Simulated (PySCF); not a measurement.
Gas-phase reaction: 3 GeH₃ + GeO = OH + 4 GeH₂

Method: PySCF energies plus ideal-gas RRHO corrections (1 bar). † marks an energy on the PBE0/def2-TZVP geometry and frequencies; other levels use their own. CCSD(T) freezes the core. 6-31G* has spherical d functions here. Open shells (unrestricted): GeH₃ (multiplicity 2), OH (multiplicity 2, electronic degeneracy 4); the rest are closed-shell singlets. Spin-orbit splitting is ignored; it lowers the true energy and changes the entropy of OH. B3LYP is the form with VWN-RPA correlation. Ge: all electrons, no relativistic terms. GeH₃, GeH₂: computed as isolated molecules; such fragments, hydroxides, amides, oligomers or adducts are transient or little studied in the gas. CCSD(T) isn't extrapolated to the basis-set limit; its ΔH°(298 K) is 424.4 kJ in def2-SVP and 427.7 kJ in def2-TZVPP. The harmonic model lacks anharmonicity and excited electronic states, which grow with temperature; levels with a mode under 35 cm⁻¹ are left out. Warning, large T1 diagnostic: GeO (CCSD(T)/def2-SVP†).

ΔH° and ΔS° at 298 K: B3LYP/6-31G* 376 kJ, 153 J/K; CCSD(T)/def2-SVP† 424 kJ, 152 J/K; HF/def2-TZVP† 325 kJ, 152 J/K.

### Question
With the heat capacities included, give log10 K (1 bar) at 600, 800, 1200, 1800, 2500 K from B3LYP/6-31G*, CCSD(T)/def2-SVP†, HF/def2-TZVP†.

### Answer
| T (K) | B3LYP/6-31G* | CCSD(T)/def2-SVP† | HF/def2-TZVP† |
|---|---|---|---|
| 600 | -24.7 | -28.9 | -20.3 |
| 800 | -16.5 | -19.6 | -13.2 |
| 1200 | -8.3 | -10.4 | -6.1 |
| 1800 | -3.0 | -4.4 | -1.5 |
| 2500 | -0.1 | -1.1 | 1.0 |
